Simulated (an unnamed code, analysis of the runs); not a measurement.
## pyrrole with thiolate ends, between Au atomic chains

Aim: how well does this molecule conduct, and through which levels?

Main program and level: unnamed code; DFT PBE, plane waves, PAW; relaxation of a junction, electrodes held but for their tips, in the first sound run; inputs show where later runs differ.

This is a report of a sequence of runs, with most program output left out.

### 1. Starting point

The cell holds 22 atoms: 12 Au, 2 S, 4 C, 1 N and 3 H. Its edges and angles: a = 10.490 Å, b = 7.000 Å, c = 36.542 Å, α = 90.0°, β = 90.0°, γ = 90.0°. Electrodes: Au atomic chain; the apex atoms were set 7.942 Å apart; the free molecule is Sc1ccc(S)[nH]1. Regions: lower lead, 6 atoms (6 Au); bridge, 10 atoms (2 S, 4 C, 1 N and 3 H); upper lead, 6 atoms (6 Au). Vacuum lies along a and b. The structure is stacked along c, and the current runs across the ab planes.

### 2. Relaxation of the scattering region

The bridge and the electrodes' tips relax, while 8 atoms stay at the lead's spacing, so that the ends still repeat as a lead. A lower cutoff serves here, since only the geometry is wanted.

Contents of input.yaml:

```yaml
crystal:
  lattice:
    - [10.49, 0.0, 0.0]
    - [0.0, 7.0, 0.0]
    - [0.0, 0.0, 36.5421986811]
  atoms:
    - { symbol: Au, position: [0.595129799, 0.500001131, 0.0] }
    - { symbol: Au, position: [0.595129799, 0.500001131, 0.071150617] }
    - { symbol: Au, position: [0.595129799, 0.500001131, 0.142301235] }
    - { symbol: Au, position: [0.595129799, 0.500001131, 0.213451852] }
    - { symbol: Au, position: [0.595129799, 0.500001131, 0.28460247] }
    - { symbol: Au, position: [0.595129799, 0.500001131, 0.355753087] }
    - { symbol: S, position: [0.411326199, 0.500000218, 0.391339753] }
    - { symbol: C, position: [0.481904786, 0.499999787, 0.433996166] }
    - { symbol: C, position: [0.607286098, 0.499999695, 0.444973665] }
    - { symbol: C, position: [0.607286123, 0.499999522, 0.483875636] }
    - { symbol: C, position: [0.481904831, 0.499999456, 0.494853155] }
    - { symbol: "N", position: [0.406217336, 0.49999941, 0.464424667] }
    - { symbol: S, position: [0.411326285, 0.499998869, 0.537509593] }
    - { symbol: H, position: [0.690055337, 0.499999649, 0.427304288] }
    - { symbol: H, position: [0.690055369, 0.499999397, 0.501545005] }
    - { symbol: H, position: [0.309944631, 0.499999618, 0.464424669] }
    - { symbol: Au, position: [0.595129799, 0.500001131, 0.573096295] }
    - { symbol: Au, position: [0.595129799, 0.500001131, 0.644246913] }
    - { symbol: Au, position: [0.595129799, 0.500001131, 0.71539753] }
    - { symbol: Au, position: [0.595129799, 0.500001131, 0.786548148] }
    - { symbol: Au, position: [0.595129799, 0.500001131, 0.857698765] }
    - { symbol: Au, position: [0.595129799, 0.500001131, 0.928849383] }
kpoints:
  mp_grid: { grid: [1, 1, 1] }
scf:
  occupations: { method: fermi_dirac, width: 0.1 }
hamiltonian:
  xc: pbe
relax:
  constraints: [{ sites: [0, 1, 2, 3, 18, 19, 20, 21] }]
  f_tol: 0.07
  max_steps: 30
basis:
  ecutwfc: "340 eV"
```

On the command line:

```sh
$ dft run input.yaml --threads 8 --pin off --max-ram 16384MiB --backend cpu --events-out ev --progress --plain --runs-dir out
```

It took 40 s on 8 threads of Intel Xeon Platinum 8488C (Sapphire Rapids), shared host; peak memory 1.6 GiB.

Relaxation path:

```tsv
step	energy less that of the first step (eV)	largest force component (eV/Å)
1	0.0000	1.6614
2	-0.2493	1.0044
3	-0.4105	0.4402
4	-0.5345	0.2438
5	-0.6610	0.2234
6	-0.7958	0.2134
7	-0.9344	0.1873
8	-1.0652	0.1716
9	-1.1675	0.1375
10	-1.2304	0.1879
11	-1.2706	0.0858
12	-1.2968	0.0783
13	-1.3169	0.0965
14	-1.3311	0.0728
15	-1.3352	0.0201
```

Forces are held to the 4 operations that the run works with; a distortion that breaks them can't arise in this run.

The atoms that moved most (Å):

```tsv
atom	dx	dy	dz	length
Au6	-1.732	0.000	-0.648	1.849
Au17	-1.732	0.000	0.648	1.849
Au5	-1.670	0.000	-0.614	1.779
Au18	-1.670	0.000	0.614	1.779
S13	-0.963	0.000	-0.020	0.964
S7	-0.963	0.000	0.020	0.964
C11	-0.922	0.000	0.031	0.923
C8	-0.922	0.000	-0.031	0.923
```

This step gave:

```yaml
energy_at_zero_smearing: -161014.3727 eV
```

The largest force component on a free atom ends at 0.020 eV/Å, under the limit of 0.07. The apex atoms end 9.24 Å apart, and their nearest bridge atoms lie at 2.28 Å (Au–S) and 2.28 Å (Au–S).

### 3. Transmission between the leads, functional PBE

This step: DFT PBE, plane waves, PAW; transmission of a junction between electrodes (unnamed code).

The cell is now read as a scatterer between two semi-infinite leads, named by two sites one period apart. The scattering states in its self-consistent potential are matched to the leads' states at each energy. One point across is taken, as for a wire in vacuum.

Contents of input.yaml:

```yaml
crystal:
  lattice:
    - [10.49, 0.0, 0.0]
    - [0.0, 7.0, 0.0]
    - [0.0, 0.0, 36.5421986811]
  atoms:
    - { symbol: Au, position: [0.595129799, 0.5, -1.46e-08] }
    - { symbol: Au, position: [0.595129799, 0.5, 0.0711506029] }
    - { symbol: Au, position: [0.595129799, 0.5, 0.1423012204] }
    - { symbol: Au, position: [0.595129799, 0.5, 0.2134518379] }
    - { symbol: Au, position: [0.4359565561, 0.5, 0.267798881] }
    - { symbol: Au, position: [0.429992591, 0.5, 0.3380293269] }
    - { symbol: S, position: [0.3194927386, 0.5, 0.3918880966] }
    - { symbol: C, position: [0.3939785335, 0.5, 0.4331460774] }
    - { symbol: C, position: [0.5236640059, 0.5, 0.4454995618] }
    - { symbol: C, position: [0.5236640059, 0.5, 0.4833497921] }
    - { symbol: C, position: [0.3939785335, 0.5, 0.4957032764] }
    - { symbol: "N", position: [0.3198623242, 0.5, 0.4644246769] }
    - { symbol: S, position: [0.3194927386, 0.5, 0.5369612573] }
    - { symbol: H, position: [0.6056070121, 0.5, 0.4273311088] }
    - { symbol: H, position: [0.6056070121, 0.5, 0.501518245] }
    - { symbol: H, position: [0.223037988, 0.5, 0.4644246769] }
    - { symbol: Au, position: [0.429992591, 0.5, 0.5908200269] }
    - { symbol: Au, position: [0.4359565561, 0.5, 0.6610504728] }
    - { symbol: Au, position: [0.595129799, 0.5, 0.7153975159] }
    - { symbol: Au, position: [0.595129799, 0.5, 0.7865481334] }
    - { symbol: Au, position: [0.595129799, 0.5, 0.8576987509] }
    - { symbol: Au, position: [0.595129799, 0.5, 0.9288493684] }
kpoints:
  mp_grid: { grid: [1, 1, 3] }
scf:
  occupations: { method: fermi_dirac, width: 0.05 }
hamiltonian:
  xc: pbe
output:
  transmission:
    leads: [[21, 0]]
    e_range: [-2.0, 2.0]
    de: 0.035
    kmesh: [1, 1]
    reduced_basis: true
  dos: { projected: true, e_range: [-5, 4] }
  write_potential: true
  write_density: true
  volumetric_format: npy
  elf: true
```

It took 44 s on 8 threads; peak memory 3.9 GiB; 4.7 min of CPU time.

Numbers from this step:

```
energy at zero smearing                                      : -161014.7421 eV
transmission at the energy nearest the Fermi level, one spin : 0.05326
channels at the energy nearest the Fermi level, one spin     : 1
step of the lead's Hamiltonian                               : 60.6 meV
conductance of the lead as this run defines it               : 1.703 G₀
conductance of the junction                                  : 0.05330 G₀
```

Table of transmission, one spin by energy, zero at the Fermi level:

```tsv
energy (eV)	transmission, one spin
-2.000	0.160
-1.895	0.894
-1.860	1.01
-1.790	0.762
-1.685	0.642
-1.615	0.883
-1.580	0.978
-1.510	0.212
-1.405	0.597
-1.335	0.690
-1.300	0.350
-1.195	0.449
-1.090	1.00
-0.985	0.507
-0.915	0.125
-0.845	0.274
-0.810	0.0966
-0.705	0.0250
-0.600	0.0226
-0.495	0.0240
-0.390	0.0267
-0.285	0.0315
-0.215	0.0385
-0.110	0.0658
-0.005	0.0533
0.100	0.0307
0.205	0.0212
0.310	0.0160
0.415	0.0129
0.485	0.0114
0.590	0.00990
0.695	0.00891
0.800	0.00827
0.905	0.00791
1.010	0.00776
1.115	0.00780
1.185	0.00794
1.290	0.00830
1.395	0.00888
1.500	0.00972
1.605	0.0109
1.710	0.0125
1.815	0.0148
1.885	0.0169
```

Open channels of the lead, one spin against energy, zero at the Fermi level:

energy (eV), open channels of the lead, one spin and a bar from the least value:
```
   -2.000       3.00 ############
   -1.790       3.00 ############
   -1.615       3.00 ############
   -1.405       3.00 ############
   -1.195       5.00 ########################
   -0.985       6.00 ##############################
   -0.810       4.00 ##################
   -0.600       4.00 ##################
   -0.390       4.00 ##################
   -0.215       4.00 ##################
   -0.005       1.00 
    0.205       1.00 
    0.415       1.00 
    0.590       1.00 
    0.800       1.00 
    1.010       1.00 
    1.185       1.00 
    1.395       1.00 
    1.605       1.00 
    1.815       1.00
```

Projected DOS an atom over height of the atomic layer and energy from the Fermi level.  broadened by a Gaussian of 0.15 eV, since few k-points sample the long cell.

Values in states/eV, 12 rows by 16 columns, each cell a mean:
```
0.05 0.29 0.19 0.11 0.08 0.01 0.00 0.00 0.00 0.05 0.13 0.11 0.29 0.14 0.25 0.36
0.08 0.13 0.11 0.07 0.05 0.01 0.00 0.00 0.00 0.04 0.07 0.07 0.15 0.09 0.14 0.17
1.23 0.78 0.51 0.34 0.76 0.23 0.23 0.13 0.23 0.69 0.40 0.40 0.73 1.08 1.18 1.13
3.12 3.75 1.42 0.42 0.22 0.04 0.03 0.02 0.03 0.17 0.25 1.02 2.96 3.66 2.91 2.94
6.13 6.82 4.60 2.01 0.50 0.04 0.03 0.04 0.02 0.31 0.95 4.27 6.03 6.68 6.97 7.48
4.71 3.32 5.92 3.97 1.12 0.07 0.05 0.06 0.04 0.57 2.53 6.26 4.29 3.83 4.13 3.66
1.46 1.71 2.59 3.82 1.62 0.08 0.07 0.07 0.04 0.68 3.84 2.89 1.91 1.48 1.40 1.38
2.36 2.07 2.53 4.69 1.94 0.27 1.03 0.82 0.58 0.66 5.27 2.47 2.32 2.16 2.28 2.19
0.45 0.59 0.97 1.31 0.69 0.16 0.14 0.10 0.16 0.40 1.32 1.03 0.72 0.45 0.50 0.53
0.24 0.44 0.87 1.35 0.98 0.08 0.06 0.05 0.05 0.62 1.46 0.94 0.59 0.26 0.31 0.34
0.52 0.61 0.55 0.84 1.02 0.26 0.07 0.04 0.18 0.82 0.99 0.55 0.58 0.56 0.35 0.29
0.60 0.45 0.64 0.95 0.55 0.06 0.06 0.04 0.05 0.33 0.93 0.78 0.45 0.54 0.67 0.69
```
Columns: height of the atomic layer (Å) from 2.6 to 36.5 (not evenly spaced); rows upwards: energy from the Fermi level (eV) from -4.97 to 1.47.

ELF in the ca plane at fractional y = 0.500, with atoms of Au and S and C and N and H within 0.2 Å of it. It is the smooth field of the valence electrons, not physical close to the nuclei.

Ten even steps from '0' (0.00 × 1e-1) to '9' (9.96 × 1e-1), each cell a mean:
```
00000000000000000000000000000000000000000000
00000000000000000000000000000000000000000000
00000000000000000000000000000000000000000000
00000000000000000000000000000000000000000000
00000000000000000000000000000000000000000000
01111110000000000000001320000002310000000000
11233210000000000000016874000047851000000000
23444311000000000000049998200389983000000000
24555311111000011000049999511599994000011000
35775311222111122110039999644699993001122111
35554223333222233220005886477468840002233222
23443234443322444321001463277236410012344422
22332245654323565422211488644688411222456532
11111246764324676425545556511565544552467642
00001245553224555358768722655622786784355542
00001234432123443377237856844865872277334432
00001123221112332375236534634643563257323321
00000112110011211268888401688610588886211211
00000001000000000168998401899710489985100000
00000000000000000147887301799600378873000000
00000000000000000014564100266200156541000000
00000000000000000001232000011000023210000000
00000000000000000000000000000000000000000000
00000000000000000000000000000000000000000000
```
Columns run along c (16.0 Å, from fractional 0.19 to 0.63 of the cell), rows up along a (10.5 Å). Atoms in or near the plane, at fractional coordinates: Au at (0.21, 0.60), Au at (0.27, 0.44), Au at (0.34, 0.43), S at (0.39, 0.32), C at (0.43, 0.39), C at (0.45, 0.52), C at (0.48, 0.52), C at (0.50, 0.39), N at (0.46, 0.32), S at (0.54, 0.32), H at (0.43, 0.61), H at (0.50, 0.61), H at (0.46, 0.22), Au at (0.59, 0.43).

Electrostatic potential energy in the ca plane at fractional y = 0.500, with atoms of Au and S and C and N and H within 0.2 Å of it. With pseudopotentials it is smooth inside the atoms' cores, unlike the true potential.

Ten even steps from '0' (-52 eV) to '9' (2 eV), each cell a mean:
```
99999999999999999999999999999999999999999999
99999999999999999999999999999999999999999999
99999999999999999999999999999999999999999999
99999999999999999999999999999999999999999999
99999999999999999999999999999999999999999999
99999999999999999999999999999999999999999999
99999999999999999999999999999999999999999999
87557899999999999999999999999999999999999999
72002699999999999999999658999984799999999999
50000589999999999999998516788751589999999999
72002688899999989999999850044015899999998999
97557874357997546899999840032005899999854579
99999830004883001489999863466336899998400048
99999720003771000278888411577511588887200027
99999841015884001475446200455300364467400148
99999987678998656762213533300333532226765689
99999999999999999861323787300478732326899999
99999999999999999984336898733789863358999999
99999999999999999998889999722799998889999999
99999999999999999999999999877899999999999999
99999999999999999999999999999999999999999999
99999999999999999999999999999999999999999999
99999999999999999999999999999999999999999999
99999999999999999999999999999999999999999999
```
Columns run along c (16.0 Å, from fractional 0.19 to 0.63 of the cell; values clipped at the 3rd and 97th percentile), rows up along a (10.5 Å). Atoms in or near the plane, at fractional coordinates: Au at (0.21, 0.60), Au at (0.27, 0.44), Au at (0.34, 0.43), S at (0.39, 0.32), C at (0.43, 0.39), C at (0.45, 0.52), C at (0.48, 0.52), C at (0.50, 0.39), N at (0.46, 0.32), S at (0.54, 0.32), H at (0.43, 0.61), H at (0.50, 0.61), H at (0.46, 0.22), Au at (0.59, 0.43).

Valence density in the ca plane at fractional y = 0.500, with atoms of Au and S and C and N and H within 0.2 Å of it. It is the smooth field of the valence electrons, not physical close to the nuclei.

Values in units of 1e0 e/Å³, 13 rows by 16 columns, each cell a mean:
```
0.0 0.0 0.0 0.0 0.0 0.0 0.0 0.0 0.0 0.0 0.0 0.0 0.0 0.0 0.0 0.0
0.0 0.0 0.0 0.0 0.0 0.0 0.0 0.0 0.0 0.0 0.0 0.0 0.0 0.0 0.0 0.0
0.0 0.0 0.0 0.0 0.0 0.0 0.0 0.0 0.0 0.0 0.0 0.0 0.0 0.0 0.0 0.0
0.3 0.1 0.0 0.0 0.0 0.0 0.0 0.0 0.0 0.0 0.0 0.0 0.0 0.0 0.0 0.0
5.5 0.4 0.0 0.0 0.0 0.0 0.0 0.1 0.4 0.1 0.4 0.1 0.0 0.0 0.0 0.0
8.0 0.7 0.2 0.1 0.1 0.1 0.0 0.3 1.5 1.2 1.5 0.3 0.0 0.1 0.1 0.1
0.8 1.7 4.8 0.5 3.4 2.2 0.1 0.2 1.5 1.5 1.5 0.2 0.1 2.2 3.4 0.5
0.1 2.7 8.4 0.8 7.4 4.6 0.6 0.8 1.7 0.8 1.7 0.8 0.6 4.7 7.4 0.8
0.0 0.4 1.0 0.2 1.1 0.9 0.8 1.1 1.3 2.9 1.3 1.1 0.8 0.9 1.1 0.2
0.0 0.0 0.0 0.0 0.0 0.1 0.8 0.6 0.3 1.9 0.3 0.6 0.8 0.1 0.0 0.0
0.0 0.0 0.0 0.0 0.0 0.0 0.1 0.1 0.0 0.4 0.0 0.1 0.1 0.0 0.0 0.0
0.0 0.0 0.0 0.0 0.0 0.0 0.0 0.0 0.0 0.0 0.0 0.0 0.0 0.0 0.0 0.0
0.0 0.0 0.0 0.0 0.0 0.0 0.0 0.0 0.0 0.0 0.0 0.0 0.0 0.0 0.0 0.0
```
Columns run along c (16.0 Å, from fractional 0.21 to 0.65 of the cell), rows up along a (10.5 Å). Atoms in or near the plane, at fractional coordinates: Au at (0.21, 0.60), Au at (0.27, 0.44), Au at (0.34, 0.43), S at (0.39, 0.32), C at (0.43, 0.39), C at (0.45, 0.52), C at (0.48, 0.52), C at (0.50, 0.39), N at (0.46, 0.32), S at (0.54, 0.32), H at (0.43, 0.61), H at (0.50, 0.61), H at (0.46, 0.22), Au at (0.59, 0.43).

By hand: the program gives 5.6240 × 10^12 S/m² over the cell's cross-section of 73.43 Å² = 7.343 × 10^-19 m², so one cell conducts 4.130 × 10^-6 S. Divided by G0 = 2e²/h = 7.748 × 10^-5 S this is 0.0533 G0, a resistance of 242 kΩ.

The conductance is 0.0533 G₀, with 1 channel a spin open in the lead. The lead alone conducts 1.70 G₀, not 1, since a band edge lies within the thermal window. The value hangs on where a semilocal functional puts the molecule's levels, which is known only roughly. The lead's Hamiltonian steps by 60.6 meV, which the program calls too much for a lead. The largest term of the program's error estimate is 65 %.

### 4. Conductance and thermopower from T(E)

This step: Landauer integrals over the computed T(E), interpolated linearly between its energies (analysis of the runs above).

Conductance and thermopower are moments of T(E) over the thermal window; sliding the window along E stands for a gate that leaves T(E) rigid.

Numbers from this step:

| Quantity | Value |
| --- | --- |
| conductance at 300 K, interpolated from T(E) | 0.05271 G₀ |
| thermopower at 300 K | 32.47 μV/K |
| Lorenz number over L0 | 0.8944 |

T(E) held rigid; rough near sharp steps of T(E). Conductance at 300 K against shift of the leads' level:

shift of the leads' level (eV), conductance at 300 K (G₀) and a bar:
```
    -1.65      0.741 ########################
    -1.55      0.577 ###################
    -1.45      0.317 ##########
    -1.40      0.494 ################
    -1.30      0.446 ##############
    -1.20      0.516 #################
    -1.10      0.921 ##############################
    -1.05      0.883 #############################
    -0.95      0.342 ###########
    -0.85      0.161 #####
    -0.75      0.049 #
    -0.65      0.024 #
    -0.60      0.023 #
    -0.50      0.024 #
    -0.40      0.027 #
    -0.30      0.031 #
    -0.20      0.043 #
    -0.15      0.053 #
    -0.05      0.063 ##
     0.05      0.040 #
     0.15      0.026 #
     0.20      0.022 
     0.30      0.017 
     0.40      0.013 
     0.50      0.011 
     0.60      0.010 
     0.65      0.009 
     0.75      0.009 
     0.85      0.008 
     0.95      0.008 
     1.05      0.008 
     1.10      0.008 
     1.20      0.008 
     1.30      0.008 
     1.40      0.009 
     1.45      0.009 
     1.55      0.010 
     1.65      0.012
```

T(E) held rigid; rough near sharp steps of T(E). Table of thermopower at 300 K by shift of the leads' level:

shift of the leads' level (eV), thermopower at 300 K (μV/K) and a bar from the least value:
```
    -1.65        -10 ########
    -1.55         61 ######################
    -1.45        -42 ##
    -1.40        -39 ###
    -1.30         32 ################
    -1.20        -55 
    -1.10         -9 #########
    -1.05         22 ##############
    -0.95         98 #############################
    -0.85         36 #################
    -0.75        106 ##############################
    -0.65         20 ##############
    -0.60          4 ###########
    -0.50         -6 #########
    -0.40         -9 #########
    -0.30        -17 #######
    -0.20        -29 #####
    -0.15        -28 #####
    -0.05         12 ############
     0.05         37 #################
     0.15         28 ###############
     0.20         24 ###############
     0.30         18 ##############
     0.40         14 #############
     0.50         11 ############
     0.60          9 ############
     0.65          7 ############
     0.75          5 ###########
     0.85          3 ###########
     0.95          1 ###########
     1.05          0 ##########
     1.10         -1 ##########
     1.20         -3 ##########
     1.30         -4 ##########
     1.40         -6 #########
     1.45         -6 #########
     1.55         -8 #########
     1.65        -10 ########
```

The two levels move by half the bias each and T(E) is held rigid. Current from the zero-bias T(E) against bias:

```tsv
bias (V)	current from the zero-bias T(E) (μA)
0.000	0
0.100	0.406
0.200	0.793
0.300	1.13
0.400	1.41
0.500	1.64
0.600	1.83
0.700	2.01
0.800	2.17
0.900	2.32
1.000	2.46
1.100	2.59
1.200	2.72
1.300	2.85
1.400	2.99
1.500	3.17
1.600	3.48
1.700	4.04
1.800	4.74
1.900	5.74
2.000	7.65
```

By hand, Mott's formula: S = −(π²k²T/3e) d ln T/dE, and π²k²T/3e = 7.33 μV/K × eV at 300 K. The computed T is 0.0705 at -0.075 eV and 0.0356 at +0.065 eV, so d ln T/dE ≈ -4.88 per eV and S ≈ 35.8 μV/K, against 32.5 from the integrals.

The thermopower is 32.5 μV/K. The Lorenz ratio is 0.89, where the Wiedemann-Franz law gives 1. These values rest on a semilocal level alignment and on the mesh across the current. Moving the level by up to 0.1 eV either way gives -13 to 37 μV/K.

[end of part 1 of 2]

[Logs are printed without paths, hosts, clocks, repeated set-up lines and the standing remarks that a program may print on its own settings, such as how far it seeks lower states.]

[Hosts, paths, dates, database ids (printed as entryN), source tags and the programs' standing remarks are cut or masked in the printed files.]
